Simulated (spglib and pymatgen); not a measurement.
This cell was written in a non-standard basis with a shifted origin.

```yaml
crystal:
  lattice:
    - [2.84924, 9.93045, 9.60660]
    - [2.84924, 4.96522, 19.21321]
    - [0.00000, -9.93045, 0.00000]
  atoms:
    - { symbol: Nb, position: [0.55790, 0.02247, 0.18010] }
    - { symbol: Nb, position: [0.55026, 0.53011, 0.17628] }
    - { symbol: Nb, position: [0.05026, 0.53011, 0.92628] }
    - { symbol: Nb, position: [0.05790, 0.02247, 0.43010] }
    - { symbol: Sn, position: [0.63822, 0.44215, 0.72026] }
    - { symbol: Sn, position: [0.46994, 0.11043, 0.63612] }
    - { symbol: Sn, position: [0.80408, 0.27629, 0.13502] }
    - { symbol: Sn, position: [0.13822, 0.44215, 0.47026] }
    - { symbol: Sn, position: [0.30408, 0.27629, 0.88502] }
    - { symbol: Sn, position: [0.30408, 0.27629, 0.22136] }
    - { symbol: Sn, position: [0.96994, 0.11043, 0.88612] }
    - { symbol: Sn, position: [0.80408, 0.27629, 0.47136] }
```

Task: Find the space group, the conventional cell and the occupied Wyckoff positions.

Result: Orthorhombic, point group mmm, Pearson symbol oF48; the primitive cell holds 12 atoms. Sites, in one of the equivalent choices of origin:

Space group Fddd, origin choice 1 (No. 70); a = 5.6985 Å, b = 9.9305 Å, c = 19.2132 Å, α = 90.00°, β = 90.00°, γ = 90.00°

```json
[
 {"atom": "Nb", "site": "16g", "symmetry": "..2", "x": "0.0000", "y": "0.0000", "z": "0.1269"},
 {"atom": "Sn", "site": "16f", "symmetry": ".2.", "x": "0.0000", "y": "0.1682", "z": "0.0000"},
 {"atom": "Sn", "site": "16g", "symmetry": "..2", "x": "0.0000", "y": "0.0000", "z": "0.4171"}
]
```

Coordinates from mp-1046 of the Materials Project (computed, not measured). Worked out with spglib and pymatgen to 0.01 Å.
